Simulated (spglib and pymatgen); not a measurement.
```yaml
crystal:
  lattice:
    - [4.65735, 0.00000, 0.00000]
    - [0.00000, 4.65735, 0.00000]
    - [0.00000, 0.00000, 4.65735]
  atoms:
    - { symbol: Tm, position: [0.50000, 0.50000, 0.00000] }
    - { symbol: Tm, position: [0.00000, 0.50000, 0.50000] }
    - { symbol: Tm, position: [0.50000, 0.00000, 0.50000] }
    - { symbol: Al, position: [0.00000, 0.00000, 0.00000] }
    - { symbol: N, position: [0.50000, 0.50000, 0.50000] }
```

Problem. Write the same structure as an XYZ file.

Solution. 
```xyz
5
Lattice="4.6574 0.0000 0.0000 0.0000 4.6574 0.0000 0.0000 0.0000 4.6574" Properties=species:S:1:pos:R:3 pbc="T T T"
Tm     2.3287     2.3287     0.0000
Tm     0.0000     2.3287     2.3287
Tm     2.3287     0.0000     2.3287
Al     0.0000     0.0000     0.0000
N      2.3287     2.3287     2.3287
```

Coordinates from mp-1018641 of the Materials Project (computed, not measured). By spglib and pymatgen, symprec 0.01 Å.
